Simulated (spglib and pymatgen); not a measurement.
```cif
data_Co12Ga36Sm8
_chemical_formula_sum 'Sm8 Ga36 Co12'
_space_group_name_H-M_alt 'Cmcm'
_space_group_IT_number 63
_space_group_name_Hall '-C 2c 2'
_cell_length_a 12.80440
_cell_length_b 7.44772
_cell_length_c 9.50860
_cell_angle_alpha 90.000
_cell_angle_beta 90.000
_cell_angle_gamma 90.000
loop_
_atom_site_label
_atom_site_type_symbol
_atom_site_symmetry_multiplicity
_atom_site_Wyckoff_symbol
_atom_site_fract_x
_atom_site_fract_y
_atom_site_fract_z
_atom_site_occupancy
Sm1 Sm 8 g 0.33588 0.16713 0.25000 1
Ga1 Ga 8 g 0.10595 0.05719 0.25000 1
Ga2 Ga 4 c 0.00000 0.37661 0.25000 1
Ga3 Ga 8 f 0.00000 0.16537 0.55526 1
Ga4 Ga 16 h 0.16627 0.33186 0.07120 1
Co1 Co 4 b 0.00000 0.50000 0.00000 1
Co2 Co 8 e 0.17074 0.00000 0.00000 1
```

### Question
Decompose the zone-centre vibrations into irreducible representations and say which are IR or Raman active.

### Answer
Point group mmm, 28 atoms in the primitive cell, 84 modes. Γ = 11Ag + 11B1g + 8B2g + 9B3g + 8Au + 12B1u + 14B2u + 11B3u. Acoustic: B1u + B2u + B3u. IR active: 11B1u + 13B2u + 10B3u. Raman active: 11Ag + 11B1g + 8B2g + 9B3g. Silent: 8Au. (Labels as in phonopy's character tables, standard setting.)

### Question
Which tensor components does the point group allow?

### Answer
```
Property                                                                               Result
------------------------  -------------------------------------------------------------------
Point group                                                                               mmm
Centre of inversion                                                                       yes
Chiral (Sohncke) group                                                                     no
Spontaneous polarisation                                                            forbidden
Dielectric tensor                                       3 independent; non-zero ε11, ε22, ε33
Piezoelectric tensor                                                                 all zero
Elastic tensor            9 independent; non-zero C11, C12, C13, C22, C23, C33, C44, C55, C66
```

(Cartesian frame: a along x, b in the xy plane; Voigt indices.)

Coordinates from mp-1005789 of the Materials Project (computed, not measured). Analysis: spglib and pymatgen, 0.01 Å.
